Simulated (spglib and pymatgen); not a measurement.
Space group C2/m (No. 12); a = 10.763 Å, b = 4.199 Å, c = 8.082 Å, α = γ = 90.00°, β = 107.60°

```
atom  site  symmetry       x       y       z
----  ----  --------  ------  ------  ------
Gd      4i         m  0.3774  0.0000  0.3080
Gd      2a       2/m  0.0000  0.0000  0.0000
Co      4i         m  0.3073  0.0000  0.6267
Ge      4i         m  0.1010  0.0000  0.4004
Ge      4i         m  0.2110  0.5000  0.0804
```

Question: What layers does a cut along (100) meet, and what is the surface unit cell?

Answer: Surface mesh 4.199 Å × 8.082 Å, angle 90.0°, area 33.94 Å². The stacking repeats (up to a lateral shift) every 5.130 Å. Layers (atoms within 0.1 Å grouped), per mesh:

```json
[
 {"layer": "1", "height (Å)": "0.00", "atoms": "Ge", "gap to next (Å)": "0.22"},
 {"layer": "2", "height (Å)": "0.22", "atoms": "Gd", "gap to next (Å)": "0.72"},
 {"layer": "3", "height (Å)": "0.94", "atoms": "Co", "gap to next (Å)": "0.19"},
 {"layer": "4", "height (Å)": "1.13", "atoms": "Ge", "gap to next (Å)": "0.80"},
 {"layer": "5", "height (Å)": "1.93", "atoms": "Ge", "gap to next (Å)": "0.19"},
 {"layer": "6", "height (Å)": "2.12", "atoms": "Co", "gap to next (Å)": "0.72"},
 {"layer": "7", "height (Å)": "2.84", "atoms": "Gd", "gap to next (Å)": "0.22"},
 {"layer": "8", "height (Å)": "3.06", "atoms": "Ge", "gap to next (Å)": "1.04"},
 {"layer": "9", "height (Å)": "4.09", "atoms": "Gd", "gap to next (Å)": "1.04"}
]
```

The structure is the DFT-relaxed one (GGA, GGA+U or r2SCAN) of Materials Project entry mp-1078863. (spglib and pymatgen; tolerance 0.01 Å.)
